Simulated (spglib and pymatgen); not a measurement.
Simulated powder pattern, Cu Kα1, λ = 1.54056 Å (kinematic, ideal powder, no thermal factors, no anomalous dispersion; the 14 strongest lines at most, above 1 %, up to 2θ = 90°):

```csv
2θ (°),I/Imax (%)
18.12,16
20.83,35
23.35,100
31.57,42
34.87,13
39.57,25
42.40,17
47.75,12
51.53,36
54.02,7.7
56.02,15
60.48,13
62.53,13
85.22,6.8
```

Which structure gives this pattern?
(A) Ca2AgPd2, Immm (No. 71), a = 4.4878 Å, b = 5.7865 Å, c = 8.4334 Å, α = β = γ = 90.00°
(B) CaH3Pd, Pm-3m (No. 221), a = b = c = 3.7067 Å, α = β = γ = 90.00°
(C) CaBPd3, Pm-3m (No. 221), a = b = c = 4.2784 Å, α = β = γ = 90.00°
(D) CaPdF6, R-3, hexagonal axes (No. 148), a = b = 5.1410 Å, c = 14.6754 Å, α = β = 90.00°, γ = 120.00°

D, CaPdF6, R-3, hexagonal axes (No. 148), a = b = 5.1410 Å, c = 14.6754 Å, α = β = 90.00°, γ = 120.00°

Other candidates: Ca2AgPd2, DFT-relaxed, Materials Project mp-1068053; CaH3Pd, DFT-relaxed, Materials Project mp-1207169; CaBPd3, DFT-relaxed, Materials Project mp-1206909.

The structure is the DFT-relaxed one (GGA, GGA+U or r2SCAN) of Materials Project entry mp-7922. By spglib and pymatgen, symprec 0.01 Å.
